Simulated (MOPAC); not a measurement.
MOPAC input (PM6):

```
PM6 1SCF UHF MS=0.5 GEO-OK AUX(PRECISION=9) THREADS=1
C2HO2

C     0.41466782 1    0.50158874 1    0.00509006 1
C     0.07856360 1   -0.84556659 1   -0.00881808 1
O     0.64057280 1    1.63119465 1    0.01676927 1
O    -1.12649914 1   -1.18078062 1   -0.01193652 1
H     0.92802219 1   -1.53944518 1   -0.01629389 1
```

Q: What heat of formation does the run end on, and which ionisation energy by Koopmans theorem?

A: -31.64 kcal/mol; 9.25 eV.
